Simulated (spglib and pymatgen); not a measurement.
A powder of Hf$_{9}$Re$_{4}$B is hexagonal.

Simulated powder pattern, Co Kα, λ = 1.79026 Å (kinematic, ideal powder, no thermal factors, no anomalous dispersion; the 18 strongest lines at most, above 1 %, up to 2θ = 90°):

```
2θ (°)  I/Imax (%)
------  ----------
14.06           24
37.53           19
37.80           15
39.28           30
43.09           19
44.89           72
45.33          100
46.83           41
49.34           15
49.97          4.6
50.18           17
56.41          4.8
57.88          4.0
75.48          4.0
76.44           29
79.00           18
79.29           31
80.59           24
```

### Question
Index the lines and give the lattice centring and cell parameters.

### Answer
Centring P, a = b = 8.4433 Å, c = 8.5780 Å, α = β = 90.00°, γ = 120.00°. Lines: 14.06° (1 0 -1 0), 37.53° (2 0 -2 2), 37.80° (2 1 -3 0), 39.28° (1 0 -1 3), 43.09° (3 0 -3 0), 44.89° (3 0 -3 1), 45.33° (2 1 -3 2), 46.83° (2 0 -2 3), 49.34° (0004), 49.97° (3 0 -3 2), 50.18° (2 2 -4 0), 56.41° (2 2 -4 2), 57.88° (2 0 -2 4), 75.48° (5 0 -5 0), 76.44° (3 2 -5 3), 79.00° (3 3 -6 0), 79.29° (3 0 -3 5), 80.59° (5 0 -5 2). The structure behind the pattern has space group P6₃/mmc (No. 194); the lines alone need not fix it.

The structure is the DFT-relaxed one (GGA, GGA+U or r2SCAN) of Materials Project entry mp-1193562. By spglib and pymatgen, symprec 0.01 Å.
